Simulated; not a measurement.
## 2H-ZrBr2 monolayer in a perpendicular field

What dipole does a perpendicular field induce in the 2H-ZrBr2 monolayer, and does the gap follow? A positive field points along +c.

Method: plane-wave DFT, PBE-D3(BJ), built-in PAW (set soft_1); PAW set soft_1.

### 1. Set-up

The cell holds 3 atoms: 2 Br and 1 Zr. Cell: a = 3.798 Å, b = 3.798 Å, c = 38.442 Å, α = 90.0°, β = 90.0°, γ = 120.0°. Vacuum lies along c.

### 2. Relaxing the slab

The starting cell is a guess, so the in-plane lattice and the atoms are relaxed first, with the slab cut off from its images along the normal.

input.yaml reads:

```yaml
crystal:
  lattice:
    - [3.7983, 0.0, 0.0]
    - [-1.89915, 3.2894242912, 0.0]
    - [0.0, 0.0, 38.441539051]
  atoms:
    - { symbol: Br, position: [0.3333333333, 0.6666666667, 0.4513346871] }
    - { symbol: Zr, position: [0.0, 0.0, 0.5] }
    - { symbol: Br, position: [0.3333333333, 0.6666666667, 0.5486653129] }
  periodic: [true, true, false]
kpoints:
  mp_grid: { grid: [12, 12, 1] }
hamiltonian:
  xc: pbe
  dispersion: d3bj
  pseudopotentials: { kind: paw, paw: { folder: soft_1 } }
scf:
  occupations: { method: fermi_dirac, width: 0.05 }
  convergence: { dr2_threshold: 1.0e-09 }
relax:
  f_tol: 0.004
  max_steps: 90
  cell: {}
output:
  write_potential: true
  write_density: true
  volumetric_format: npy
```

On the command line:

```console
> dft run input.yaml --threads 2 --pin off --max-ram 3072MiB --backend cpu --events-out ev --progress --plain --runs-dir out
```

Numbers of over 12 decimals in the logs are rounded to 6 here.

What it wrote:

```text
Warning: relax.cell: scf.convergence.dr2_threshold = 1e-9 eV is looser than the 1.5887314832e-10 eV advised for a relaxation that steers and ends on the stress (1e-10 eV for each atom of the cell: 3, times the square of relax.cell.stress_2d_tol = 0.05 N/m over 13.7 Å (the atoms' height at the walk's start and 5 Å past either face), 3.639e-2 GPa, over a crystal's default 0.05). What an SCF threshold leaves in a stress goes as its square root, and in the free energy as the threshold itself, and one threshold admits the most on a small cell: [figures from the program's tests cut] Set scf.convergence.dr2_threshold to 1.5887314832e-10 eV or tighter. [rest of the remark cut]
Engine: dft, aarch64-unknown-linux-gnu
Pseudopotentials: kind: paw
Pseudopotential: Br, paw, valence charge 7, recommended cutoff 420 eV (normal), soft_1/Br.paw
Pseudopotential: Zr, paw, valence charge 12, recommended cutoff 420 eV (normal), soft_1/Zr.paw
Functional definition: PBE
  parameter kappa = 0.804
  parameter beta = 0.066725
  exchange = pbe_x(kappa = kappa, mu = beta*pi^2/3)
  correlation = pbe_c(beta = beta)
Crystal: 3 atoms, lattice volume = 480.297 Å³
Basis set: ecut = 420 eV, 9405 PW (Γ), exchange–correlation on 54×54×540 points (8 copies of the dense FFT grid, shifted against one another)
Bands: 17, of which v1, the nominal top of the filled ones, is band 13 counted from 1 (12 counted from 0)
Symmetry: 12 space group operations
Space group: P-6m2 (ITA 187), of the structure as read, at distance tolerance 7.8e-5 Å
k-points: 19 of 144 (time reversal used)
Non-local potential: Br, projectors of the file, l = 0: 2, l = 1: 2, l = 2: 2
Non-local potential: Zr, projectors of the file, l = 0: 3, l = 1: 2, l = 2: 2, l = 3: 1
PAW form: soft (Blöchl's): semilocal exchange-correlation on the pseudo side does not see the compensation charge
PAW one-centre angular grid: Br, 110 points (default); XC on 64 Gauss nodes
PAW one-centre angular grid: Zr, 590 points (default); XC on 64 Gauss nodes
Initial density: superposition of atomic densities (neutral atoms: chi_scale 0, normalization atom)
Initial wavefunctions: pseudopotential atomic-orbital guess
Functional: x = pbe(κ = 0.804, μ = 0.219515), c = pbe(β = 0.066725)
iter 1 solved again at ethr=2.78e-3 eV; its pass at ethr=3.10e-3 eV (dr2=7.22e-1 eV) is discarded
SCF iter   1: F=—  HF=-9754.693302 eV  |F-HF|=—  |Δ(HF+E_count)|=         —  Δρ=8.84e-3  dr2=7.27e-1  ethr=2.78e-3  ⟨swp⟩=1.0  Hψ=3255  notcnv=0
preconditioner: auto → Resta (q_TF=auto, 1.678 Å⁻¹)  ε∞=2.2  [insulator: Δε(μ)=1.008 eV  Ē_g=5.863 eV  σ=0.050 eV  W_gap=1.00  n_scr=20 (ndim 8)  ℏωp=6.3 eV  f_vac=0.793  D(μ)=0.00/eV (n_scr^D=0)  ε∞_Penn≈2.2  vacuum switching on, ρ_ref=2.5e-3 e/Å³]
SCF iter   2: F=—  HF=-9754.541634 eV  |F-HF|=—  |Δ(HF+E_count)|=   1.52e-1  Δρ=4.52e-3  dr2=7.53e-2  ethr=2.78e-3  ⟨swp⟩=2.1  Hψ=533  notcnv=0
SCF iter   3: F=—  HF=-9754.541333 eV  |F-HF|=—  |Δ(HF+E_count)|=   3.01e-4  Δρ=1.92e-3  dr2=2.94e-2  ethr=2.90e-4  ⟨swp⟩=3.9  Hψ=933  notcnv=0
SCF iter   4: F=—  HF=-9754.538982 eV  |F-HF|=—  |Δ(HF+E_count)|=   2.35e-3  Δρ=7.11e-4  dr2=3.40e-3  ethr=1.13e-4  ⟨swp⟩=2.8  Hψ=631  notcnv=0
SCF iter   5: F=—  HF=-9754.538901 eV  |F-HF|=—  |Δ(HF+E_count)|=   8.11e-5  Δρ=1.30e-4  dr2=1.03e-4  ethr=1.31e-5  ⟨swp⟩=3.2  Hψ=583  notcnv=0
SCF iter   6: F=—  HF=-9754.538922 eV  |F-HF|=—  |Δ(HF+E_count)|=   2.18e-5  Δρ=3.10e-5  dr2=5.20e-6  ethr=3.96e-7  ⟨swp⟩=3.0  Hψ=647  notcnv=0
SCF iter   7: F=—  HF=-9754.538912 eV  |F-HF|=—  |Δ(HF+E_count)|=   1.01e-5  Δρ=5.15e-6  dr2=1.03e-7  ethr=2.00e-8  ⟨swp⟩=3.5  Hψ=665  notcnv=0
SCF iter   8: F=—  HF=-9754.538924 eV  |F-HF|=—  |Δ(HF+E_count)|=   1.17e-5  Δρ=9.01e-7  dr2=3.93e-9  ethr=3.96e-10  ⟨swp⟩=2.6  Hψ=654  notcnv=0
SCF iter   9: F=-9754.538924 eV  HF=-9754.538924 eV  |F-HF|=2.07e-10  |Δ(HF+E_count)|=   2.04e-9  Δρ=1.38e-7  dr2=6.93e-11  ethr=3.85e-12  ⟨swp⟩=12.7  Hψ=2814  notcnv=0
SCF 1 converged in 9 iterations: F = -9754.538924 eV  dr2 = 6.93e-11
  greatest PAW one-centre occupation: 0.996 electrons in one spin orbital (limit 2), on the Zr atom at site 1 (counted from 0), in its partial waves of l = 0
relax step   1: F+E_penalty+E_count = -9754.53892402 eV  Δ(F+E_penalty+E_count) = +0.000e0 eV  max|allowed force component| = 8.917e-1 eV/Å  Δτ_max = 0.0000 Å  P = -6.463 N/m  Ω = 480.297 Å³  fix = [c, alpha, beta]  reactions: c -0.000 N/m  (9 SCF iters, accepted)
Crystal: 3 atoms, lattice volume = 435.706 Å³
Basis set: ecut = 420 eV, 8421 PW (Γ), exchange–correlation on 54×54×540 points (8 copies of the dense FFT grid, shifted against one another)
Initial density: handed on by an earlier stage of this run
Initial wavefunctions: those handed on with the density
iter 1 solved again at ethr=1.97e-3 eV; its pass at ethr=3.10e-3 eV (dr2=5.13e-1 eV) is discarded
SCF iter   1: F=—  HF=-9754.995464 eV  |F-HF|=—  |Δ(HF+E_count)|=         —  Δρ=5.25e-3  dr2=5.12e-1  ethr=1.97e-3  ⟨swp⟩=1.0  Hψ=3111  notcnv=0
preconditioner: auto → Resta (q_TF=auto, 1.706 Å⁻¹)  ε∞=1.7  [insulator: Δε(μ)=1.325 eV  Ē_g=9.195 eV  σ=0.050 eV  W_gap=1.00  n_scr=20 (ndim 8)  ℏωp=7.5 eV  f_vac=0.805  D(μ)=0.00/eV (n_scr^D=0)  ε∞_Penn≈1.7  vacuum switching on, ρ_ref=6.1e-3 e/Å³]
SCF iter   2: F=—  HF=-9754.922929 eV  |F-HF|=—  |Δ(HF+E_count)|=   7.25e-2  Δρ=3.07e-3  dr2=1.47e-1  ethr=1.97e-3  ⟨swp⟩=3.2  Hψ=649  notcnv=0
SCF iter   3: F=—  HF=-9754.889598 eV  |F-HF|=—  |Δ(HF+E_count)|=   3.33e-2  Δρ=9.13e-4  dr2=3.06e-3  ethr=5.64e-4  ⟨swp⟩=3.1  Hψ=740  notcnv=0
SCF iter   4: F=—  HF=-9754.889222 eV  |F-HF|=—  |Δ(HF+E_count)|=   3.76e-4  Δρ=2.79e-4  dr2=4.23e-4  ethr=1.18e-5  ⟨swp⟩=3.4  Hψ=752  notcnv=0
SCF iter   5: F=—  HF=-9754.889104 eV  |F-HF|=—  |Δ(HF+E_count)|=   1.17e-4  Δρ=1.09e-4  dr2=4.47e-5  ethr=1.63e-6  ⟨swp⟩=3.5  Hψ=673  notcnv=0
SCF iter   6: F=—  HF=-9754.889092 eV  |F-HF|=—  |Δ(HF+E_count)|=   1.27e-5  Δρ=2.21e-5  dr2=3.92e-6  ethr=1.72e-7  ⟨swp⟩=2.9  Hψ=606  notcnv=0
SCF iter   7: F=—  HF=-9754.889097 eV  |F-HF|=—  |Δ(HF+E_count)|=   5.02e-6  Δρ=1.10e-5  dr2=7.77e-7  ethr=1.51e-8  ⟨swp⟩=3.3  Hψ=668  notcnv=0
SCF iter   8: F=—  HF=-9754.889108 eV  |F-HF|=—  |Δ(HF+E_count)|=   1.16e-5  Δρ=1.29e-6  dr2=8.24e-9  ethr=2.99e-9  ⟨swp⟩=2.6  Hψ=585  notcnv=0
SCF iter   9: F=-9754.889108 eV  HF=-9754.889108 eV  |F-HF|=6.18e-11  |Δ(HF+E_count)|=   4.09e-9  Δρ=2.01e-7  dr2=2.47e-10  ethr=3.85e-12  ⟨swp⟩=13.7  Hψ=3110  notcnv=0
SCF 2 converged in 9 iterations: F = -9754.889108 eV  dr2 = 2.47e-10
relax step   2: F+E_penalty+E_count = -9754.88910839 eV  Δ(F+E_penalty+E_count) = -3.502e-1 eV  max|allowed force component| = 7.038e-1 eV/Å  Δτ_max = 0.1547 Å  P = -0.772 N/m  Ω = 435.706 Å³  energy of the carried Pulay correction = +2.416e-4 eV  fix = [c, alpha, beta]  reactions: c -0.000 N/m  (9 SCF iters, accepted)
Crystal: 3 atoms, lattice volume = 407.028 Å³
Basis set: ecut = 420 eV, 7923 PW (Γ), exchange–correlation on 54×54×540 points (8 copies of the dense FFT grid, shifted against one another)
iter 1 solved again at ethr=1.33e-4 eV; its pass at ethr=3.10e-3 eV (dr2=3.47e-2 eV) is discarded
SCF iter   1: F=—  HF=-9754.993006 eV  |F-HF|=—  |Δ(HF+E_count)|=         —  Δρ=2.72e-3  dr2=3.54e-2  ethr=1.33e-4  ⟨swp⟩=2.3  Hψ=3219  notcnv=0
preconditioner: auto → Resta (q_TF=auto, 1.725 Å⁻¹)  ε∞=1.7  [insulator: Δε(μ)=0.833 eV  Ē_g=9.290 eV  σ=0.050 eV  W_gap=1.00  n_scr=20 (ndim 8)  ℏωp=7.8 eV  f_vac=0.796  D(μ)=0.00/eV (n_scr^D=0)  ε∞_Penn≈1.7  vacuum switching on, ρ_ref=6.3e-3 e/Å³]
SCF iter   2: F=—  HF=-9754.985388 eV  |F-HF|=—  |Δ(HF+E_count)|=   7.62e-3  Δρ=1.08e-3  dr2=7.15e-3  ethr=1.33e-4  ⟨swp⟩=3.4  Hψ=644  notcnv=0
SCF iter   3: F=—  HF=-9754.984557 eV  |F-HF|=—  |Δ(HF+E_count)|=   8.31e-4  Δρ=6.86e-4  dr2=3.22e-3  ethr=2.75e-5  ⟨swp⟩=3.0  Hψ=634  notcnv=0
SCF iter   4: F=—  HF=-9754.984086 eV  |F-HF|=—  |Δ(HF+E_count)|=   4.70e-4  Δρ=1.73e-4  dr2=8.29e-5  ethr=1.24e-5  ⟨swp⟩=2.7  Hψ=473  notcnv=0
SCF iter   5: F=—  HF=-9754.984087 eV  |F-HF|=—  |Δ(HF+E_count)|=   4.63e-7  Δρ=4.22e-5  dr2=4.40e-6  ethr=3.19e-7  ⟨swp⟩=3.4  Hψ=786  notcnv=0
SCF iter   6: F=—  HF=-9754.984085 eV  |F-HF|=—  |Δ(HF+E_count)|=   1.64e-6  Δρ=5.65e-6  dr2=1.31e-7  ethr=1.69e-8  ⟨swp⟩=3.3  Hψ=671  notcnv=0
SCF iter   7: F=—  HF=-9754.984105 eV  |F-HF|=—  |Δ(HF+E_count)|=   1.96e-5  Δρ=1.33e-6  dr2=3.89e-9  ethr=5.03e-10  ⟨swp⟩=3.3  Hψ=692  notcnv=0
SCF iter   8: F=-9754.984105 eV  HF=-9754.984105 eV  |F-HF|=1.98e-10  |Δ(HF+E_count)|=   4.13e-9  Δρ=2.26e-7  dr2=1.60e-10  ethr=3.85e-12  ⟨swp⟩=12.6  Hψ=2795  notcnv=0
SCF 3 converged in 8 iterations: F = -9754.984105 eV  dr2 = 1.60e-10
relax step   3: F+E_penalty+E_count = -9754.98410464 eV  Δ(F+E_penalty+E_count) = -9.500e-2 eV  max|allowed force component| = 8.054e-2 eV/Å  Δτ_max = 0.1404 Å  P = +0.432 N/m  Ω = 407.028 Å³  energy of the carried Pulay correction = +4.098e-4 eV  fix = [c, alpha, beta]  reactions: c +0.000 N/m  (8 SCF iters, accepted)
[...]
relax step   4: F+E_penalty+E_count = -9754.98737853 eV  Δ(F+E_penalty+E_count) = -3.274e-3 eV  max|allowed force component| = 2.265e-2 eV/Å  Δτ_max = 0.0189 Å  P = -0.161 N/m  Ω = 413.458 Å³  energy of the carried Pulay correction = +3.711e-4 eV  fix = [c, alpha, beta]  reactions: c -0.000 N/m  (7 SCF iters, accepted)
[...]
relax step   5: F+E_penalty+E_count = -9754.98753793 eV  Δ(F+E_penalty+E_count) = -1.594e-4 eV  max|allowed force component| = 6.554e-3 eV/Å  Δτ_max = 0.0017 Å  P = +0.020 N/m  Ω = 412.374 Å³  energy of the carried Pulay correction = +3.776e-4 eV  fix = [c, alpha, beta]  reactions: c +0.000 N/m  (7 SCF iters, accepted)
[...]
relax step   6: F+E_penalty+E_count = -9754.98754279 eV  Δ(F+E_penalty+E_count) = -4.868e-6 eV  max|allowed force component| = 1.702e-3 eV/Å  Δτ_max = 0.0009 Å  P = -0.005 N/m  Ω = 412.441 Å³  energy of the carried Pulay correction = +3.772e-4 eV  fix = [c, alpha, beta]  reactions: c -0.000 N/m  (6 SCF iters, accepted)
Basis set: ecut = 420 eV, 8019 PW (Γ), exchange–correlation on 48×48×540 points (8 copies of the dense FFT grid, shifted against one another)
Initial wavefunctions: pseudopotential atomic-orbital guess (no wavefunctions were taken with the density)
iter 1 solved again at ethr=4.39e-8 eV; its pass at ethr=3.10e-3 eV (dr2=1.14e-5 eV) is discarded
SCF iter   1: F=—  HF=-9754.987088 eV  |F-HF|=—  |Δ(HF+E_count)|=         —  Δρ=2.93e-5  dr2=3.66e-7  ethr=4.39e-8  ⟨swp⟩=7.1  Hψ=4639  notcnv=0
preconditioner: auto → Resta (q_TF=auto, 1.721 Å⁻¹)  ε∞=1.7  [insulator: Δε(μ)=0.858 eV  Ē_g=9.218 eV  σ=0.050 eV  W_gap=1.00  n_scr=20 (ndim 8)  ℏωp=7.7 eV  f_vac=0.798  D(μ)=0.00/eV (n_scr^D=0)  ε∞_Penn≈1.7  vacuum switching on, ρ_ref=6.2e-3 e/Å³]
SCF iter   2: F=—  HF=-9754.987095 eV  |F-HF|=—  |Δ(HF+E_count)|=   6.71e-6  Δρ=1.50e-5  dr2=9.47e-8  ethr=1.41e-9  ⟨swp⟩=3.3  Hψ=703  notcnv=0
SCF iter   3: F=—  HF=-9754.987095 eV  |F-HF|=—  |Δ(HF+E_count)|=   6.24e-7  Δρ=1.04e-6  dr2=1.78e-8  ethr=3.64e-10  ⟨swp⟩=3.2  Hψ=705  notcnv=0
SCF iter   4: F=-9754.987095 eV  HF=-9754.987095 eV  |F-HF|=1.58e-9  |Δ(HF+E_count)|=   4.05e-9  Δρ=4.26e-7  dr2=1.93e-10  ethr=3.85e-12  ⟨swp⟩=14.1  Hψ=3302  notcnv=0
SCF 7 converged in 4 iterations: F = -9754.987095 eV  dr2 = 1.93e-10
relax step   7: F+E_penalty+E_count = -9754.98709540 eV  Δ(F+E_penalty+E_count) = +4.474e-4 eV  max|allowed force component| = 1.620e-3 eV/Å  Δτ_max = 0.0000 Å  P = -0.004 N/m  Ω = 412.441 Å³  fix = [c, alpha, beta]  reactions: c -0.000 N/m  stress off target by 4.28e-3 N/m on what of the cell is left free  SCF on the basis re-selected at this cell (its energy is not comparable with the rows above)  (4 SCF iters)
basis re-selected at this cell: Δ(F+E_penalty+E_count) = +4.474e-4 eV, ΔP = +0.001 N/m vs the last step (what re-selecting the basis moved, of the pressure what is left beyond the Pulay correction that the steps carried, after the strain that the cell walked since its last selection, with what the two solves' SCF thresholds leave and, on support functions, any second-order correction that the steps lacked; it is no measure of the basis error at this ecutwfc). The dense FFT grid was sized anew with the basis: this SCF ran on 24×24×270 points, the steps before it on 27×27×270, so part of this shift can come from that change (see relax.cell in the input reference). [rest of the remark cut]
SCF converged after 4 iterations
Free energy (F): -9754.987095 eV
Harris-Foulkes:  -9754.987095 eV  (|F-HF|=1.58e-9)
Internal energy: -9754.987078 eV  (E = F + TS)
E sigma→0 (E₀):  -9754.987087 eV
Entropy (-TS):   -0.000017 eV (-0.006 meV/atom)
Fermi energy:    -3.293952 eV
--- Per-component energies (eV) ---
  E_band       = -491.158364
  E_kinetic    = 581.840885
  E_local      = -46287.806777  (includes V_loc(G=0)·N_el)
  E_nonlocal   = 177.829448
  E_hartree    = 22772.015230
  E_xc         = -549.682033
  E_vxc        = -402.267056  (∫ρ·V_xc dr)
  E_paw        = -7591.402836  (= ΣΔE_a)
  E_vpaw       = -104.784967  (= ΣTr[D̂ρ^β])
  E_aug_tail   = -0.000028  (compensation charges beyond the density's cutoff)
  E_ewald      = 21143.022984
  E_disp       = -0.803951  (pairwise vdW)
  E_smearing   = -0.000017  (= −TS)
  E_closure    = -0.000000  (closes the sum)
  Σ components = -9754.987095   (vs F -9754.987095, Δ=0.00e0)
--- Forces (eV/Å), atoms counted from 1 ---
  atom   1  Br     0.00000000    -0.00000000     0.00162049
  atom   2  Zr     0.00000000    -0.00000000    -0.00000000
  atom   3  Br    -0.00000000    -0.00000000    -0.00162049
  max |Σ_I F_I| component: 1.20e-16 eV/Å
--- 2D stress c σ (N/m, compression-positive) ---
       -0.004280       0.000000       0.000000
        0.000000      -0.004280      -0.000000
        0.000000      -0.000000      -0.000000
  P = ½ c Tr σ = -0.0043 N/m
--- Band table (eV; the first three rows and the last of 19) ---
  k-point 0: bands = [... 9 lower, -7.3501, -7.0801, -7.0801, -4.3539, -2.5140, -2.5140, -1.8632, -1.8632]
  k-point 1: bands = [... 9 lower, -7.3526, -7.2920, -7.1787, -4.3353, -2.6390, -2.4598, -1.9426, -1.7554]
  k-point 2: bands = [... 9 lower, -7.7741, -7.4258, -7.3676, -4.3598, -2.7716, -2.2713, -1.9715, -1.4978]
  k-point 18: bands = [... 9 lower, -9.1168, -8.9471, -8.4009, -3.6653, -1.7205, -1.6790, -1.1563, -0.3079]
  the weakly bound empty levels are not read free of the cell's end (no_gap_told)
--- Relaxed structure (6 steps of the walk, 6 accepted, 1 SCFs on fresh bases) ---
  F+E_penalty+E_count = -9754.98709540 eV   max|allowed force component| = 1.620e-3 eV/Å   (the final SCF, on the basis selected at the relaxed cell)
  cell:  # Å, volume = 412.4413 Å³
    - [3.519779, 0, 0]
    - [-1.759890, 3.048218, 0]
    - [0, 0, 38.441539051]
  atoms:
    - { symbol: Br, position: [0.333333, 0.666667, 0.452218] }
    - { symbol: Zr, position: [0, -2.878355989888596e-17, 0.5] }
    - { symbol: Br, position: [0.333333, 0.666667, 0.547782] }
```

It took 48 s on 2 threads of Arm Neoverse V2, shared host; peak memory 0.63 GiB.

Relaxation path:

| step | energy less that of the first step (eV) | largest force component (eV/Å) | volume (Å³) |
| --- | --- | --- | --- |
| 1 | 0.0000 | 0.8917 | 480.30 |
| 2 | -0.3502 | 0.7038 | 435.71 |
| 3 | -0.4452 | 0.0805 | 407.03 |
| 4 | -0.4485 | 0.0227 | 413.46 |
| 5 | -0.4486 | 0.0066 | 412.37 |
| 6 | -0.4486 | 0.0017 | 412.44 |
| 7* | -0.4482 | 0.0016 | 412.44 |

Relaxation steps marked * repeat the geometry before them on a plane-wave basis chosen anew for their cell, so energy and pressure can jump there.

The run keeps the 12 symmetry operations that it works with, so distortions that break them were not tested.

| cell as run | before | after | change |
| --- | --- | --- | --- |
| a (Å) | 3.798 | 3.520 | -7.3 % |
| b (Å) | 3.798 | 3.520 | -7.3 % |

The atoms that moved most (Å, along periodic axes as changes of fractional coordinates times the final cell, across vacuum about the mean position):

| atom | dx | dy | dz | length |
| --- | --- | --- | --- | --- |
| Br3 | 0.000 | 0.000 | -0.034 | 0.034 |
| Br1 | 0.000 | 0.000 | 0.034 | 0.034 |

The relaxed structure:

```cif
data_structure
_symmetry_space_group_name_H-M 'P 1'
_symmetry_Int_Tables_number 1
_cell_length_a 3.5198
_cell_length_b 3.5198
_cell_length_c 38.4415
_cell_angle_alpha 90.000
_cell_angle_beta 90.000
_cell_angle_gamma 120.000
_cell_volume 412.44
loop_
_atom_site_label
_atom_site_type_symbol
_atom_site_fract_x
_atom_site_fract_y
_atom_site_fract_z
_atom_site_occupancy
Br1 Br 0.33333 0.66667 0.45222 1
Zr2 Zr 0.00000 0.00000 0.50000 1
Br3 Br 0.33333 0.66667 0.54778 1
```

The lattice constant a goes from 3.798 to 3.520 Å.

(Continued in part 2 of 2.)

[Logs are printed without paths, hosts, clocks, repeated set-up lines and the standing remarks that a program may print on its own settings, such as how far it seeks lower states.]

[Hosts, paths, dates, database ids (printed as entryN), source tags and the programs' standing remarks are cut or masked in the printed files.]

[Maps of the electrostatic potential energy from the program leave out the sawtooth potential of an applied field or a dipole correction, so their vacuum need not be flat; planar profiles and work functions include it.]
